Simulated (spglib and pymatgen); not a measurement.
Space group Im-3 (No. 204); a = 7.5454 Å, b = 7.5454 Å, c = 7.5454 Å, α = 90.00°, β = 90.00°, γ = 90.00°

| atom | site | symmetry | x | y | z |
|---|---|---|---|---|---|
| La | 2a | m-3. | 0.0000 | 0.0000 | 0.0000 |
| Cu | 6b | mmm.. | 0.0000 | 0.0000 | 0.5000 |
| Ru | 8c | .-3. | 0.2500 | 0.2500 | 0.2500 |
| O | 24g | m.. | 0.0000 | 0.3061 | 0.1727 |

Problem. State what symmetry allows for the dielectric, piezoelectric and elastic tensors.

Solution. 
```
Item                                                                                    Value
------------------------  -------------------------------------------------------------------
Point group                                                                               m-3
Centre of inversion                                                                       yes
Chiral (Sohncke) group                                                                     no
Spontaneous polarisation                                                            forbidden
Dielectric tensor                                       1 independent; non-zero ε11, ε22, ε33
Piezoelectric tensor                                                                 all zero
Elastic tensor            3 independent; non-zero C11, C12, C13, C22, C23, C33, C44, C55, C66
```

(Cartesian frame: a along x, b in the xy plane; Voigt indices.)

Structure: Materials Project mp-680690, relaxed with DFT. Analysis: spglib and pymatgen, 0.01 Å.
